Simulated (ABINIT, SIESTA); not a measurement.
A SIESTA input for a self-consistent single point of FeSi₂ (P1, 3 atoms in the cell) (DFT, LDA PW92, numerical atomic orbitals DZP, PseudoDojo LDA standard norm-conserving potentials (rewritten from UPF to PSML)):

```
# files in the folder: Fe.psml Si.psml (PseudoDojo LDA standard)
SystemName  FeSi2
SystemLabel FeSi2

NumberOfAtoms                3
NumberOfSpecies              2
%block ChemicalSpeciesLabel
  1 26 Fe
  2 14 Si
%endblock ChemicalSpeciesLabel
LatticeConstant              1.0 Ang
%block LatticeVectors
     2.679410000    0.000000000    0.000000000
     0.000000000    2.679410000    0.000000000
     0.000000000    0.000000000    5.104870000
%endblock LatticeVectors
AtomicCoordinatesFormat      Ang
%block AtomicCoordinatesAndAtomicSpecies
     0.016199713    0.021354898    0.077226473  1
     1.385142435    1.421895902    3.649691072  2
     1.278067852    1.236159201    1.377952454  2
%endblock AtomicCoordinatesAndAtomicSpecies

XC.functional                LDA
XC.authors                   PW92
PAO.BasisSize                DZP
PAO.EnergyShift              0.01 Ry
MeshCutoff                   300 Ry
%block kgrid.MonkhorstPack
    9   0   0  0.0
    0   9   0  0.0
    0   0   5  0.0
%endblock kgrid.MonkhorstPack
OccupationFunction           MP
OccupationMPOrder            0
ElectronicTemperature        100.0 meV

MaxSCFIterations             150
SCF.Mixer.Method             Pulay
SCF.Mixer.Weight             0.25
SCF.Mixer.History            6
SCF.DM.Tolerance             1.0E-04
Diag.ParallelOverK           true
WriteForces                  true
```

**Question.** Translate this input to ABINIT.

**Answer.** One input that does it (others would too):

```
# FeSi2, PseudoDojo nc-sr-04 LDA standard
pp_dirpath "./"
pseudos "Fe.upf, Si.upf"
acell 3*1.0
rprim
         5.0633510756    0.0000000000    0.0000000000
         0.0000000000    5.0633510756    0.0000000000
         0.0000000000    0.0000000000    9.6468062018
natom 3
ntypat 2
znucl 26 14
typat 1 2 2
xred
         0.0060460000    0.0079700000    0.0151280000
         0.5169580000    0.5306750000    0.7149430000
         0.4769960000    0.4613550000    0.2699290000
ecut 90 Ry
ixc 7
occopt 7
tsmear 0.00367493
nband 17
kptopt 1
ngkpt 9 9 5
nshiftk 1
shiftk 0 0 0
nstep 60
tolvrs 1.0e-10
prtwf 0
prtden 0
prtvol 1
```

Basis, cutoffs, solver keys and any potentials are the target program's own. This input uses DFT, LDA (PW92), plane waves, norm-conserving pseudopotentials (PseudoDojo nc-sr-04 LDA standard). LDA parametrisations can differ slightly between programs.

The starting cell comes from a database of computed structures (which also holds hypothetical and non-ambient phases and stackings), without a prior relaxation at this level. Its atoms were displaced at random from the sites of space group no. 123.
